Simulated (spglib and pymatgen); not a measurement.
Space group Cmcm (No. 63); a = 6.6705 Å, b = 14.0574 Å, c = 5.7350 Å, α = β = γ = 90.00°

```
atom  site  symmetry       x       y       z
----  ----  --------  ------  ------  ------
Rb      4c       m2m  0.0000  0.2125  0.7500
Rb      4c       m2m  0.0000  0.4129  0.2500
Ni      4a     2/m..  0.0000  0.0000  0.0000
P       8g       ..m  0.1623  0.0948  0.2500
```

All Rb atoms are moved by 0.15 Å along [100], the rest is kept.

Give the symmetry of the changed crystal and its independent sites.

Orthorhombic, point group mm2 (order 4, from 8), Pearson symbol oS20. (No energy is implied.) Sites in one of the equivalent settings:

Space group Ama2 (No. 40); a = 5.735 Å, b = 14.057 Å, c = 6.671 Å, α = β = γ = 90.00°

```tsv
atom	site	symmetry	x	y	z
Rb	4b	m..	0.2500	0.2125	0.0225
Rb	4b	m..	0.2500	0.0871	0.5225
Ni	4a	..2	0.0000	0.0000	0.0000
P	4b	m..	0.2500	0.4052	0.3377
P	4b	m..	0.7500	0.0948	0.1623
```

The structure is the DFT-relaxed one (GGA, GGA+U or r2SCAN) of Materials Project entry mp-1205511. Analysis: spglib and pymatgen, 0.01 Å.
